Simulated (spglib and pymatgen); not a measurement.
## Sb₂S₃: one structure

```cif
data_S12Sb8
_chemical_formula_sum 'Sb8 S12'
_space_group_name_H-M_alt 'Pmn21'
_space_group_IT_number 31
_space_group_name_Hall 'P 2ac -2'
_cell_length_a 3.87740
_cell_length_b 12.20111
_cell_length_c 11.21426
_cell_angle_alpha 90.000
_cell_angle_beta 90.000
_cell_angle_gamma 90.000
loop_
_atom_site_label
_atom_site_type_symbol
_atom_site_symmetry_multiplicity
_atom_site_Wyckoff_symbol
_atom_site_fract_x
_atom_site_fract_y
_atom_site_fract_z
_atom_site_occupancy
Sb1 Sb 2 a 0.00000 0.28522 0.67430 1
Sb2 Sb 2 a 0.00000 0.60442 0.46633 1
Sb3 Sb 2 a 0.50000 0.21932 0.33064 1
Sb4 Sb 2 a 0.00000 0.11488 0.03231 1
S1 S 2 a 0.00000 0.62789 0.05583 1
S2 S 2 a 0.00000 0.45253 0.80983 1
S3 S 2 a 0.00000 0.78958 0.37267 1
S4 S 2 a 0.00000 0.12601 0.44083 1
S5 S 2 a 0.50000 0.05675 0.18535 1
S6 S 2 a 0.00000 0.30072 0.12294 1
```

Task: Compute the powder pattern for Cu Kα radiation (λ = 1.54184 Å).

Result: Simulated powder pattern, Cu Kα, λ = 1.54184 Å (kinematic, ideal powder, no thermal factors, no anomalous dispersion; the 30 strongest lines at most, above 1 %, up to 2θ = 90°):

```csv
2θ (°),I/Imax (%),hkl
10.72,12,(011)
14.52,44,(020)
16.54,61,(021)
21.53,17,(022)
23.27,54,(031)
24.29,19,(101)
24.91,55,(013)
25.38,21,(111)
27.08,21,(032)
27.99,12,(023)
28.41,14,(121)
28.94,79,(112)
31.66,100,(122)
33.29,31,(103)
33.44,45,(042)
34.12,15,(113)
35.78,21,(132)
37.52,17,(140)
38.40,21,(141)
40.31,19,(052)
42.46,21,(124)
45.75,35,(134)
46.22,14,(035)
46.79,26,(105)
46.86,31,(200)
50.49,24,(153)
50.69,39,(160)
53.79,14,(213)
58.79,17,(242)
70.73,15,(147)
```

Coordinates from mp-1189633 of the Materials Project (computed, not measured). Worked out with spglib and pymatgen to 0.01 Å.
